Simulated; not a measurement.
Unnamed-code run on ZrC (I4mm, 2 atoms in the cell): self-consistent single point.

Method of the run: PBE, harder PAW files (source: dft) (plane waves; the unnamed code).

```
ZrC
1.0
    0.00000     2.35705     2.35705
    2.35705     0.00000     2.35705
    2.35705     2.35705     0.00000
Zr C
1 1
Direct
  0.01061   0.01061   0.98939
  0.50000   0.50000   0.50000
```

Reference input (self-consistent single point, DFT, PBE, plane waves, default PAW files): basis.ecutwfc = 420 eV; kpoints.mp_grid.grid = 12 12 12; hamiltonian.xc = pbe; hamiltonian.pseudopotentials = {kind: paw} (the program's default PAW files); scf.occupations.method = fermi_dirac; scf.occupations.width = 0.1 eV. This run's input differs from it in these lines:

Input for the unnamed code:
```diff
@@ -10,3 +10,3 @@
 basis:
-  ecutwfc: 420.0
+  ecutwfc: 820.0
 kpoints:
@@ -15,3 +15,3 @@
   xc: pbe
-  pseudopotentials: { kind: paw }
+  pseudopotentials: { kind: paw, source: dft }
 scf:
```

Output (repeated stretches shortened):

```
SCF iter   1: F=—  HF=-4437.801188 eV  |F-HF|=—  |Δ(HF+E_count)|=         —  Δρ=8.92e-2  dr2=3.20e0  ethr=3.10e-3  ⟨swp⟩=5.7  Hψ=10588  notcnv=0
all-band conjugate gradients solve this SCF's bands
preconditioner: auto → none
SCF iter   2: F=—  HF=-4437.355704 eV  |F-HF|=—  |Δ(HF+E_count)|=   4.45e-1  Δρ=5.14e-2  dr2=1.09e0  ethr=3.10e-3  ⟨swp⟩=2.1  Hψ=3900  notcnv=0
SCF iter   3: F=—  HF=-4437.121061 eV  |F-HF|=—  |Δ(HF+E_count)|=   2.35e-1  Δρ=5.22e-3  dr2=3.11e-3  ethr=3.10e-3  ⟨swp⟩=2.0  Hψ=3256  notcnv=0
SCF iter   4: F=—  HF=-4437.121841 eV  |F-HF|=—  |Δ(HF+E_count)|=   7.81e-4  Δρ=1.65e-3  dr2=1.69e-4  ethr=1.94e-5  ⟨swp⟩=2.4  Hψ=3666  notcnv=0
SCF iter   5: F=—  HF=-4437.122170 eV  |F-HF|=—  |Δ(HF+E_count)|=   3.28e-4  Δρ=2.13e-4  dr2=1.16e-5  ethr=1.06e-6  ⟨swp⟩=3.0  Hψ=3359  notcnv=0
SCF iter   6: F=—  HF=-4437.122169 eV  |F-HF|=—  |Δ(HF+E_count)|=   9.92e-7  Δρ=3.04e-5  dr2=1.69e-7  ethr=7.27e-8  ⟨swp⟩=3.0  Hψ=3302  notcnv=0
SCF iter   7: F=-4437.122169 eV  HF=-4437.122169 eV  |F-HF|=4.02e-9  |Δ(HF+E_count)|=   5.41e-8  Δρ=7.81e-6  dr2=1.03e-8  ethr=6.25e-10  ⟨swp⟩=5.8  Hψ=8936  notcnv=0
SCF 1 converged in 7 iterations: F = -4437.122169 eV  dr2 = 1.03e-8
Free energy (F): -4437.122169 eV
Internal energy: -4437.111736 eV  (E = F + TS)
E sigma→0 (E₀):  -4437.116952 eV
Entropy (-TS):   -0.010432 eV (-5.216 meV/atom)
Fermi energy:    14.652739 eV
--- Forces (eV/Å), atoms counted from 1 ---
  atom   1  Zr     0.00000000     0.00000000    -0.33278176
  atom   2  C      0.00000000    -0.00000000     0.33276674
--- Stress (GPa, compression-positive) ---
       -0.671702       0.000000       0.000000
        0.000000      -0.671702       0.000000
        0.000000       0.000000      -0.040316
  P = ⅓ Tr σ = -0.4612 GPa (-4.612 kbar)
  The stress holds the Pulay correction. Without it, at fixed plane waves, as pw.x and ABINIT print it: P = -0.4634 GPa
```

The run converged in 7 iterations. Against the reference run the pressure moves little (-0.54 to -0.46 GPa) and the largest force stays at 0.333 eV/Å.

The starting cell has typed, rounded lattice constants, without a prior relaxation at this level. Its lattice was rescaled by up to half a per cent. One atom was moved a little off its site on purpose. The unnamed code's pressure includes its estimate of the finite-basis (Pulay) stress.
